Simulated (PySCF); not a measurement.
Gas-phase reaction: 3 SiH2 + 3 C5H8 (cyclic) → 3 CH3SiH3 + 4 C3H3 (propargyl)

Method: PySCF energies (xtb for GFN2) plus ideal-gas RRHO corrections (1 bar). † marks an energy on the PBE0/def2-TZVP geometry and frequencies; other levels use their own. CCSD(T) freezes the core. Open shells (unrestricted): C3H3 (propargyl) (multiplicity 2); the rest are closed-shell singlets. GFN2 has no spin-polarisation term. CCSD(T) isn't extrapolated to the basis-set limit. The harmonic model lacks anharmonicity and excited electronic states, which grow with temperature; levels with a mode under 35 cm⁻¹ are left out. Internal rotation in CH3SiH3 is treated as a harmonic vibration of one conformer, which makes the entropy rough. Warning, large T1 diagnostic: C3H3 (propargyl) (CCSD(T)/def2-SVP†). Warning, spin contamination: C3H3 (propargyl) (CCSD(T)/def2-SVP†, HF/def2-TZVP†).

ΔH° and ΔS° at 298 K: CCSD(T)/def2-SVP† 495 kJ, 290 J/K; GFN2-xTB 758 kJ, 303 J/K; HF/def2-TZVP† 107 kJ, 290 J/K.

Task: With the heat capacities included, give log10 K (1 bar) at 500, 600, 1000, 1600, 2000 K from CCSD(T)/def2-SVP†, GFN2-xTB, HF/def2-TZVP†.

Result: 
```tsv
T (K)	CCSD(T)/def2-SVP†	GFN2-xTB	HF/def2-TZVP†
500	-36.0	-62.8	4.5
600	-27.0	-49.2	6.7
1000	-8.7	-21.6	11.6
1600	1.8	-5.9	14.4
2000	5.3	-0.7	15.4
```
